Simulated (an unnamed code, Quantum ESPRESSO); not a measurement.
# 2H-NbOSe, 1 layer in an electric field, part 3 of 6

How does 2H-NbOSe, 1 layer respond to a gate-like field without added charge?

Quantum ESPRESSO 7.5; plane-wave DFT, PBE, GBRV ultrasoft pseudopotentials; geometry and cross-check by the unnamed code with PAW datasets.

So far. Step 3 (Ground state: no field): The run needed 12 iterations to bring the estimated error under 1e-09 Ry; the largest force on any atom, held or free, is 0.02 eV/Å. Step 4 (Potential by pp.x): The vacuum is flat to 0.1 meV/Å, so its level is well defined. Inside the slab the curve depends on the local part of the pseudopotentials; only the vacuum level has a meaning of its own.

### Step 5. Bands along a path: no field

A bands run reads the converged density and follows the path given under K_POINTS.

Input file f0.bands.in:

```
&control
  prefix = 'f0.bands'
  outdir = './out'
  pseudo_dir = './pseudo'
  calculation = 'bands'
  tefield = .true.
  dipfield = .true.
/
&system
  ibrav = 0
  nat = 3
  ntyp = 3
  ecutwfc = 40
  ecutrho = 200
  occupations = 'smearing'
  smearing = 'fd'
  degauss = 0.004
  edir = 3
  emaxpos = 0.97
  eopreg = 0.04
  eamp = 0.0
  nbnd = 18
/
&electrons
  conv_thr = 1e-07
  mixing_beta = 0.4
  electron_maxstep = 120
  mixing_mode = 'local-TF'
/
ATOMIC_SPECIES
  Se  78.9710  se_pbe_v1.uspp.F.UPF
  Nb  92.9064  nb_pbe_v1.uspp.F.UPF
  O   15.9990  o_pbe_v1.2.uspp.F.UPF
CELL_PARAMETERS angstrom
  3.22273750377080 0.00000000000000 0.00000000000000
  -1.61136875188540 2.79097254799436 0.00000000000000
  0.00000000000000 0.00000000000000 20.05928707260000
ATOMIC_POSITIONS crystal
  Se  0.333333333333 0.666666666667 0.430026154076
  Nb  -0.000000000000 -0.000000000000 0.521031564179
  O   0.333333333333 0.666666666667 0.570289870645
K_POINTS crystal_b
4
  0.0000000000 0.0000000000 0.0000000000 14
  0.5000000000 0.0000000000 0.0000000000 14
  0.3333333333 0.3333333333 0.0000000000 14
  0.0000000000 0.0000000000 0.0000000000 1
```

Started as:

```bash
$ cp -r out/f0.save out/f0.bands.save
$ cp out/f0.xml out/f0.bands.xml
$ OMP_NUM_THREADS=1 mpirun -n 4 pw.x -nk 4 -in f0.bands.in > f0.bands.out
```

Output:

```text
[banner, memory and clock lines left out]
Program PWSCF v.7.5 starts

          URL

     Presently no symmetry can be used with electric field

     Atomic positions and unit cell read from directory:
     ./out/f0.bands.save/

     G-vector sticks info

     bravais-lattice index     =            0
     lattice parameter (alat)  =       6.0901  a.u.
     unit-cell volume          =    1217.5662 (a.u.)^3
     number of atoms/cell      =            3
     number of atomic types    =            3
     number of electrons       =        25.00
     number of Kohn-Sham states=           18
     kinetic-energy cutoff     =      40.0000  Ry
     charge density cutoff     =     200.0000  Ry
     Exchange-correlation= SLA  PW   PBE  PBE
                           (   1   4   3   4   0   0   0)

     celldm(1)=   6.090091  celldm(2)=   0.000000  celldm(3)=   0.000000
     celldm(4)=   0.000000  celldm(5)=   0.000000  celldm(6)=   0.000000

     crystal axes: (cart. coord. in units of alat)
               a(1) = (   1.000000   0.000000   0.000000 )
               a(2) = (  -0.500000   0.866025   0.000000 )
               a(3) = (   0.000000   0.000000   6.224301 )

     reciprocal axes: (cart. coord. in units 2 pi/alat)
               b(1) = (  1.000000  0.577350 -0.000000 )
               b(2) = (  0.000000  1.154701  0.000000 )
               b(3) = (  0.000000 -0.000000  0.160661 )

     PseudoPot. # 1 for Se read from file:
     ./pseudo/se_pbe_v1.uspp.F.UPF
     Pseudo is Ultrasoft + core correction, Zval =  6.0
     Generated by new atomic code, or converted to UPF format
     Using radial grid of  877 points,  6 beta functions with:
                l(1) =   0
                l(2) =   0
                l(3) =   1
                l(4) =   1
                l(5) =   2
                l(6) =   2
     Q(r) pseudized with  8 coefficients,  rinner =    1.300   1.300   1.300
                                                       1.300   1.300

     PseudoPot. # 2 for Nb read from file:
     ./pseudo/nb_pbe_v1.uspp.F.UPF
     Pseudo is Ultrasoft + core correction, Zval = 13.0
     Generated by new atomic code, or converted to UPF format
     Using radial grid of  887 points,  6 beta functions with:
                l(1) =   0
                l(2) =   0
                l(3) =   1
                l(4) =   1
                l(5) =   2
                l(6) =   2
     Q(r) pseudized with  6 coefficients,  rinner =    1.000   1.000   1.000
                                                       1.000   1.000

     PseudoPot. # 3 for O  read from file:
     ./pseudo/o_pbe_v1.2.uspp.F.UPF
     Pseudo is Ultrasoft + core correction, Zval =  6.0
     Generated by new atomic code, or converted to UPF format
     Using radial grid of  737 points,  5 beta functions with:
                l(1) =   0
                l(2) =   0
                l(3) =   1
                l(4) =   1
                l(5) =   2
     Q(r) pseudized with  8 coefficients,  rinner =    0.900   0.900   0.900
                                                       0.900   0.900

     atomic species   valence    mass     pseudopotential
     Se                6.00    78.97100     Se( 1.00)
     Nb               13.00    92.90640     Nb( 1.00)
     O                 6.00    15.99900     O ( 1.00)

     No symmetry found

   Cartesian axes

     site n.     atom                  positions (alat units)
         1        Se     tau(   1) = (  -0.0000000   0.5773503   2.6766121  )
         2        Nb     tau(   2) = (   0.0000000   0.0000000   3.2430571  )
         3        O      tau(   3) = (  -0.0000000   0.5773503   3.5496556  )

     number of k points=    43  Fermi-Dirac smearing, width (Ry)=  0.0040
                       cart. coord. in units 2pi/alat
        k(    1) = (   0.0000000   0.0000000   0.0000000), wk =   0.0465116
        k(    2) = (   0.0357143   0.0206197   0.0000000), wk =   0.0465116
        k(    3) = (   0.0714286   0.0412393   0.0000000), wk =   0.0465116
        k(    4) = (   0.1071429   0.0618590   0.0000000), wk =   0.0465116
        k(    5) = (   0.1428571   0.0824786   0.0000000), wk =   0.0465116
        k(    6) = (   0.1785714   0.1030983   0.0000000), wk =   0.0465116
        k(    7) = (   0.2142857   0.1237179   0.0000000), wk =   0.0465116
        k(    8) = (   0.2500000   0.1443376   0.0000000), wk =   0.0465116
        k(    9) = (   0.2857143   0.1649572   0.0000000), wk =   0.0465116
        k(   10) = (   0.3214286   0.1855769   0.0000000), wk =   0.0465116
        k(   11) = (   0.3571429   0.2061965   0.0000000), wk =   0.0465116
        k(   12) = (   0.3928571   0.2268162   0.0000000), wk =   0.0465116
        k(   13) = (   0.4285714   0.2474358   0.0000000), wk =   0.0465116
        k(   14) = (   0.4642857   0.2680555   0.0000000), wk =   0.0465116
        k(   15) = (   0.5000000   0.2886751   0.0000000), wk =   0.0465116
        k(   16) = (   0.4880952   0.3092948   0.0000000), wk =   0.0465116
        k(   17) = (   0.4761905   0.3299144   0.0000000), wk =   0.0465116
        k(   18) = (   0.4642857   0.3505341   0.0000000), wk =   0.0465116
        k(   19) = (   0.4523810   0.3711537   0.0000000), wk =   0.0465116
        k(   20) = (   0.4404762   0.3917734   0.0000000), wk =   0.0465116
        k(   21) = (   0.4285714   0.4123930   0.0000000), wk =   0.0465116
        k(   22) = (   0.4166667   0.4330127   0.0000000), wk =   0.0465116
        k(   23) = (   0.4047619   0.4536324   0.0000000), wk =   0.0465116
        k(   24) = (   0.3928571   0.4742520   0.0000000), wk =   0.0465116
        k(   25) = (   0.3809524   0.4948717   0.0000000), wk =   0.0465116
        k(   26) = (   0.3690476   0.5154913   0.0000000), wk =   0.0465116
        k(   27) = (   0.3571429   0.5361110   0.0000000), wk =   0.0465116
        k(   28) = (   0.3452381   0.5567306   0.0000000), wk =   0.0465116
        k(   29) = (   0.3333333   0.5773503   0.0000000), wk =   0.0465116
        k(   30) = (   0.3095238   0.5361110   0.0000000), wk =   0.0465116
        k(   31) = (   0.2857143   0.4948717   0.0000000), wk =   0.0465116
        k(   32) = (   0.2619048   0.4536324   0.0000000), wk =   0.0465116
        k(   33) = (   0.2380952   0.4123930   0.0000000), wk =   0.0465116
        k(   34) = (   0.2142857   0.3711537   0.0000000), wk =   0.0465116
        k(   35) = (   0.1904762   0.3299144   0.0000000), wk =   0.0465116
        k(   36) = (   0.1666667   0.2886751   0.0000000), wk =   0.0465116
        k(   37) = (   0.1428571   0.2474358   0.0000000), wk =   0.0465116
        k(   38) = (   0.1190476   0.2061965   0.0000000), wk =   0.0465116
[...]
3.3906   4.6299

          k = 0.3214 0.1856 0.0000 (  5196 PWs)   bands (ev):

   -56.4690 -32.7723 -32.5978 -32.4179 -19.5507 -13.8171  -6.8413  -5.8018
    -5.7932  -4.8079  -3.0129  -2.1357  -1.1020   1.3491   1.8814   2.6389
     3.4989   5.0309

          k = 0.3571 0.2062 0.0000 (  5208 PWs)   bands (ev):

   -56.4635 -32.8248 -32.5877 -32.4293 -19.5259 -13.6472  -6.8803  -5.7688
    -5.7614  -5.1227  -2.9745  -2.1379  -1.1583   1.3707   1.8942   2.6150
     3.5725   5.4646

          k = 0.3929 0.2268 0.0000 (  5220 PWs)   bands (ev):

   -56.4589 -32.8689 -32.5786 -32.4389 -19.5068 -13.4941  -6.9109  -5.8422
    -5.7537  -5.2876  -2.9370  -2.1318  -1.1616   1.3875   1.9257   2.5694
     3.6138   5.8780

          k = 0.4286 0.2474 0.0000 (  5212 PWs)   bands (ev):

   -56.4554 -32.9021 -32.5715 -32.4461 -19.4934 -13.3709  -6.9346  -5.9965
    -5.7453  -5.3294  -2.9044  -2.1230  -1.1321   1.3948   1.9646   2.5167
     3.6302   6.0438

          k = 0.4643 0.2681 0.0000 (  5212 PWs)   bands (ev):

   -56.4532 -32.9227 -32.5670 -32.4506 -19.4855 -13.2905  -6.9510  -6.1174
    -5.7414  -5.3350  -2.8817  -2.1159  -1.0972   1.3948   1.9966   2.4747
     3.6329   5.9871

          k = 0.5000 0.2887 0.0000 (  5200 PWs)   bands (ev):

   -56.4525 -32.9296 -32.5655 -32.4521 -19.4829 -13.2625  -6.9572  -6.1607
    -5.7403  -5.3353  -2.8736  -2.1132  -1.0821   1.3936   2.0090   2.4587
     3.6323   5.9549

          k = 0.4881 0.3093 0.0000 (  5206 PWs)   bands (ev):

   -56.4524 -32.9287 -32.5653 -32.4542 -19.4822 -13.2598  -6.9484  -6.1734
    -5.7293  -5.3324  -2.8737  -2.1562  -1.0665   1.3848   2.0102   2.4700
     3.6133   5.9869

          k = 0.4762 0.3299 0.0000 (  5214 PWs)   bands (ev):

   -56.4522 -32.9258 -32.5649 -32.4603 -19.4804 -13.2517  -6.9223  -6.2079
    -5.7005  -5.3236  -2.8740  -2.2752  -1.0286   1.3591   2.0159   2.5009
     3.5625   6.0708

          k = 0.4643 0.3505 0.0000 (  5220 PWs)   bands (ev):

   -56.4518 -32.9211 -32.5641 -32.4703 -19.4774 -13.2386  -6.8795  -6.2560
    -5.6623  -5.3080  -2.8744  -2.4503  -0.9859   1.3187   2.0304   2.5452
     3.4947   6.1790

          k = 0.4524 0.3712 0.0000 (  5198 PWs)   bands (ev):

   -56.4513 -32.9145 -32.5630 -32.4840 -19.4735 -13.2207  -6.8210  -6.3108
    -5.6222  -5.2841  -2.8747  -2.6635  -0.9520   1.2672   2.0556   2.5969
     3.4250   6.2857

          k = 0.4405 0.3918 0.0000 (  5192 PWs)   bands (ev):

   -56.4506 -32.9063 -32.5618 -32.5007 -19.4688 -13.1987  -6.7494  -6.3661
    -5.5858  -5.2509  -2.9017  -2.8750  -0.9341   1.2092   2.0901   2.6529
     3.3639   6.3791

          k = 0.4286 0.4124 0.0000 (  5198 PWs)   bands (ev):

   -56.4499 -32.8966 -32.5605 -32.5200 -19.4635 -13.1735  -6.6710  -6.4136
    -5.5564  -5.2080  -3.1551  -2.8752  -0.9339   1.1488   2.1301   2.7125
     3.3167   6.4584

          k = 0.4167 0.4330 0.0000 (  5218 PWs)   bands (ev):

   -56.4491 -32.8856 -32.5596 -32.5407 -19.4581 -13.1459  -6.6101  -6.4281
    -5.5346  -5.1576  -3.4152  -2.8756  -0.9498   1.0892   2.1711   2.7768
     3.2841   6.5260

          k = 0.4048 0.4536 0.0000 (  5206 PWs)   bands (ev):

   -56.4483 -32.8735 -32.5671 -32.5543 -19.4526 -13.1170  -6.6087  -6.3675
    -5.5194  -5.1037  -3.6740  -2.8765  -0.9778   1.0324   2.2098   2.8463
     3.2637   6.5839

          k = 0.3929 0.4743 0.0000 (  5234 PWs)   bands (ev):

   -56.4475 -32.8608 -32.5886 -32.5542 -19.4475 -13.0883  -6.6418  -6.2577
    -5.5090  -5.0528  -3.9231  -2.8784  -1.0124   0.9797   2.2445   2.9192
     3.2520   6.6327

          k = 0.3810 0.4949 0.0000 (  5236 PWs)   bands (ev):

   -56.4468 -32.8481 -32.6106 -32.5530 -19.4428 -13.0610  -6.6793  -6.1306
    -5.5011  -5.0143  -4.1507  -2.8814  -1.0478   0.9320   2.2752   2.9913
     3.2452   6.6721

          k = 0.3690 0.5155 0.0000 (  5240 PWs)   bands (ev):

   -56.4462 -32.8361 -32.6308 -32.5518 -19.4390 -13.0369  -6.7125  -5.9991
    -5.4934  -5.0032  -4.3392  -2.8855  -1.0790   0.8906   2.3022   3.0565
     3.2406   6.7014

          k = 0.3571 0.5361 0.0000 (  5244 PWs)   bands (ev):

   -56.4457 -32.8260 -32.6473 -32.5508 -19.4360 -13.0176  -6.7382  -5.8756
    -5.4821  -5.0369  -4.4655  -2.8899  -1.1022   0.8575   2.3250   3.1083
     3.2368   6.7204

          k = 0.3452 0.5567 0.0000 (  5240 PWs)   bands (ev):

   -56.4453 -32.8192 -32.6582 -32.5501 -19.4342 -13.0048  -6.7544  -5.7815
    -5.4632  -5.1060  -4.5236  -2.8934  -1.1157   0.8354   2.3414   3.1414
     3.2336   6.7299

          k = 0.3333 0.5774 0.0000 (  5250 PWs)   bands (ev):

   -56.4452 -32.8169 -32.6620 -32.5499 -19.4335 -13.0002  -6.7601  -5.7459
    -5.4487  -5.1471  -4.5372  -2.8948  -1.1198   0.8273   2.3478   3.1527
     3.2321   6.7322

          k = 0.3095 0.5361 0.0000 (  5238 PWs)   bands (ev):

   -56.4458 -32.8236 -32.6487 -32.5510 -19.4362 -13.0213  -6.7366  -5.8616
    -5.4922  -5.0070  -4.4986  -2.8887  -1.1086   0.8649   2.3139   3.1064
     3.2461   6.7301

          k = 0.2857 0.4949 0.0000 (  5248 PWs)   bands (ev):

   -56.4475 -32.8332 -32.6181 -32.5544 -19.4444 -13.0894  -6.6697  -6.0544
    -5.5460  -4.8493  -4.3390  -2.8752  -1.0893   0.9812   2.2049   2.9817
     3.2976   6.7324

          k = 0.2619 0.4536 0.0000 (  5234 PWs)   bands (ev):

   -56.4505 -32.8340 -32.5812 -32.5600 -19.4584 -13.2060  -6.5890  -6.1751
    -5.6247  -4.7791  -4.0470  -2.8657  -1.0731   1.1535   2.0444   2.8190
     3.3723   6.6886

          k = 0.2381 0.4124 0.0000 (  5224 PWs)   bands (ev):

   -56.4549 -32.8207 -32.5706 -32.5403 -19.4782 -13.3653  -6.5650  -6.1483
    -5.7343  -4.7085  -3.7182  -2.8620  -1.0569   1.3198   1.8877   2.6653
     3.4406   6.3550

          k = 0.2143 0.3712 0.0000 (  5212 PWs)   bands (ev):

   -56.4605 -32.7921 -32.5812 -32.5026 -19.5041 -13.5556  -6.5872  -6.0397
    -5.8437  -4.5856  -3.4251  -2.8376  -1.0306   1.3945   1.8053   2.5606
     3.4768   5.7930

          k = 0.1905 0.3299 0.0000 (  5186 PWs)   bands (ev):

   -56.4671 -32.7498 -32.5931 -32.4670 -19.5360 -13.7624  -6.5994  -6.0646
    -5.8374  -4.3790  -3.2515  -2.7225  -0.9812   1.3672   1.8117   2.5141
     3.4636   5.2319

          k = 0.1667 0.2887 0.0000 (  5188 PWs)   bands (ev):

   -56.4744 -32.6994 -32.6023 -32.4349 -19.5738 -13.9715  -6.5871  -6.1857
    -5.8030  -4.0785  -3.2051  -2.5137  -0.8893   1.3291   1.8567   2.4918
     3.3895   4.7224

          k = 0.1429 0.2474 0.0000 (  5186 PWs)   bands (ev):

   -56.4820 -32.6620 -32.5904 -32.4068 -19.6166 -14.1706  -6.5518  -6.3109
    -5.8314  -3.7311  -3.1788  -2.3016  -0.7335   1.3282   1.9332   2.4555
     3.2472   4.2858

          k = 0.1190 0.2062 0.0000 (  5172 PWs)   bands (ev):

   -56.4895 -32.6608 -32.5384 -32.3830 -19.6623 -14.3502  -6.5076  -6.4212
    -5.9038  -3.5056  -3.0090  -2.1238  -0.5106   1.3792   2.0356   2.3973
     3.0420   3.9332

          k = 0.0952 0.1650 0.0000 (  5180 PWs)   bands (ev):

   -56.4964 -32.6713 -32.4753 -32.3637 -19.7080 -14.5034  -6.5690  -6.4054
    -5.9907  -3.4896  -2.6443  -1.9746  -0.2508   1.4920   2.1314   2.3463
     2.8072   3.6510

          k = 0.0714 0.1237 0.0000 (  5172 PWs)   bands (ev):

   -56.5023 -32.6822 -32.4169 -32.3488 -19.7500 -14.6258  -6.6738  -6.3291
    -6.0703  -3.5421  -2.2602  -1.8442  -0.0088   1.6711   2.1672   2.3630
     2.5938   3.4076

          k = 0.0476 0.0825 0.0000 (  5191 PWs)   bands (ev):

   -56.5068 -32.6912 -32.3703 -32.3383 -19.7840 -14.7146  -6.7619  -6.2551
    -6.1312  -3.6065  -1.9370  -1.7368   0.1613   1.8972   2.1853   2.3886
     2.4743   3.1775

          k = 0.0238 0.0412 0.0000 (  5183 PWs)   bands (ev):

   -56.5096 -32.6969 -32.3403 -32.3320 -19.8062 -14.7683  -6.8202  -6.2011
    -6.1686  -3.6570  -1.7185  -1.6653   0.2429   2.0975   2.1932   2.4075
     2.4845   2.9610

          k = 0.0000 0.0000 0.0000 (  5213 PWs)   bands (ev):

   -56.5106 -32.6988 -32.3299 -32.3299 -19.8140 -14.7863  -6.8406  -6.1812
    -6.1812  -3.6761  -1.6403  -1.6403   0.2631   2.1765   2.1765   2.4891
     2.4891   2.8378

     XML data file, pseudopotentials, collected wavefunctions

[key lines of the parts left out:]
Dipole field         -0.0003 Ry au,
```

Band numbers count within the set of bands kept for display. Electronic bands along the path, in eV, zero at the Fermi level; # counts the bands kept:

```
  point     #4     #5     #6     #7    #8    #9   #10   #11
      Γ  -2.70  -0.66  -0.66   1.24  3.16  3.16  3.47  3.47
halfway  -3.02  -2.09  -1.10   0.17  2.32  2.91  3.57  4.23
      M  -4.35  -1.89  -1.13  -0.10  2.37  2.99  3.44  4.61
halfway  -4.18  -2.43  -1.90   0.03  2.07  3.15  3.76  4.26
      K  -4.17  -3.56  -1.91  -0.14  1.81  3.33  4.13  4.21
halfway  -3.10  -2.22  -1.53   0.09  2.31  2.84  3.47  4.37
      Γ  -2.70  -0.66  -0.66   1.24  3.16  3.16  3.47  3.47
```

### Step 6. Self-consistent run: field 0.1 V/Å

eamp is the field in Hartree atomic units (1 a.u. = 51.42 V/Å). With dipfield on, it is the field in the vacuum beside an isolated sheet. The run starts from the density of the one before.

Input file f1.in:

```
&control
  prefix = 'f1'
  outdir = './out'
  pseudo_dir = './pseudo'
  calculation = 'scf'
  tprnfor = .true.
  tefield = .true.
  dipfield = .true.
/
&system
  ibrav = 0
  nat = 3
  ntyp = 3
  ecutwfc = 40
  ecutrho = 200
  occupations = 'smearing'
  smearing = 'fd'
  degauss = 0.004
  edir = 3
  emaxpos = 0.97
  eopreg = 0.04
  eamp = 0.00194469
/
&electrons
  conv_thr = 1e-09
  mixing_beta = 0.4
  electron_maxstep = 120
  mixing_mode = 'plain'
  startingpot = 'file'
/
ATOMIC_SPECIES
  Se  78.9710  se_pbe_v1.uspp.F.UPF
  Nb  92.9064  nb_pbe_v1.uspp.F.UPF
  O   15.9990  o_pbe_v1.2.uspp.F.UPF
CELL_PARAMETERS angstrom
  3.22273750377080 0.00000000000000 0.00000000000000
  -1.61136875188540 2.79097254799436 0.00000000000000
  0.00000000000000 0.00000000000000 20.05928707260000
ATOMIC_POSITIONS crystal
  Se  0.333333333333 0.666666666667 0.430026154076
  Nb  -0.000000000000 -0.000000000000 0.521031564179
  O   0.333333333333 0.666666666667 0.570289870645
K_POINTS automatic
  12 12 1 0 0 0
```

Started as:

```bash
$ cp -r out/f0.save out/f1.save
$ OMP_NUM_THREADS=1 mpirun -n 4 pw.x -nk 4 -in f1.in > f1.out
```

Output:

```text
[banner, memory and clock lines left out]
Program PWSCF v.7.5 starts
[...]
number of electrons       =        25.00
     number of Kohn-Sham states=           17
     kinetic-energy cutoff     =      40.0000  Ry
     charge density cutoff     =     200.0000  Ry
[...]
number of k points=    74  Fermi-Dirac smearing, width (Ry)=  0.0040
[...]
Dense  grid:    58245 G-vectors     FFT dimensions: (  27,  27, 180)
[...]
The initial density is read from file :
[...]
negative rho (up, down):  2.910E-03 0.000E+00
[...]
Starting wfcs are   21 randomized atomic wfcs
[...]
negative rho (up, down):  2.905E-03 0.000E+00
[...]
estimated scf accuracy    <       0.00747733 Ry
[...]
negative rho (up, down):  2.920E-03 0.000E+00
[...]
estimated scf accuracy    <       0.10254963 Ry
[...]
negative rho (up, down):  2.916E-03 0.000E+00
[...]
estimated scf accuracy    <       0.00002678 Ry
[...]
negative rho (up, down):  2.914E-03 0.000E+00
[...]
estimated scf accuracy    <       0.00001209 Ry
[...]
negative rho (up, down):  2.912E-03 0.000E+00
[...]
estimated scf accuracy    <       0.00000140 Ry
[...]
negative rho (up, down):  2.911E-03 0.000E+00
[...]
estimated scf accuracy    <       0.00000008 Ry
[...]
negative rho (up, down):  2.910E-03 0.000E+00
[...]
estimated scf accuracy    <          2.5E-09 Ry
[...]
negative rho (up, down):  2.910E-03 0.000E+00
[...]
estimated scf accuracy    <          1.3E-09 Ry
[...]
negative rho (up, down):  2.909E-03 0.000E+00
[...]
Computed dipole along edir(3) :
        Dipole                0.0169 Ry au,          0.0430 Debye
        Dipole field          0.0002 Ry au,
        E field amplitude [Ha a.u.]:  1.9447E-03
        Potential amp.        0.1288 Ry
        Total length         36.3903 bohr
[...]
the Fermi energy is    -0.9844 ev
!    total energy              =    -194.01652049 Ry
     estimated scf accuracy    <          1.7E-11 Ry
     smearing contrib. (-TS)   =      -0.00318062 Ry
     internal energy E=F+TS    =    -194.01333986 Ry
[...]
one-electron contribution =   -1046.20321148 Ry
     hartree contribution      =     524.21637774 Ry
     xc contribution           =     -55.40778976 Ry
     ewald contribution        =     383.38134653 Ry
     electric field correction =      -0.00006289 Ry
     convergence has been achieved in   9 iterations
     negative rho (up, down):  2.909E-03 0.000E+00
[...]
Total force =     0.000658     Total SCF correction =     0.000017
[...]
```

Numbers from this step:

| Item | Value |
| --- | --- |
| free energy | -2639.7292 eV |
| energy at zero smearing | -2639.7076 eV |
| Fermi energy | -0.9844 eV |
| dipole along the normal | 0.008952 e·Å |

The dipole goes from -0.0134 to 0.0090 e Å, 0.2236 e Å per V/Å.

### Step 7. Electrostatic potential

Input file f1.pot.in:

```
&inputpp
  prefix = 'f1'
  outdir = './out'
  filplot = 'f1.pot.dat'
  plot_num = 11
/
```

Started as:

```bash
$ OMP_NUM_THREADS=1 mpirun -n 4 pp.x -in f1.pot.in > f1.pot.out
```

Numbers from this step:

| Property | Result |
| --- | --- |
| slope of the potential above | 0.1000 eV/Å |
| upper vacuum line continued to the top atoms, over the Fermi level | 5.479 eV |
| slope of the potential below | 0.09998 eV/Å |
| lower vacuum line continued to the bottom atoms, over the Fermi level | 5.377 eV |

The slope in the vacuum is 0.100 eV/Å for an applied 0.10 V/Å, as it should be.

[end of part 3 of 6]

[Logs are printed without paths, hosts, clocks, repeated set-up lines and the standing remarks that a program may print on its own settings, such as how far it seeks lower states.]

[Hosts, paths, dates, database ids (printed as entryN), source tags and the programs' standing remarks are cut or masked in the printed files.]

[Maps of the electrostatic potential energy from the unnamed code leave out the sawtooth potential of an applied field or a dipole correction, so their vacuum need not be flat; planar profiles and work functions include it.]
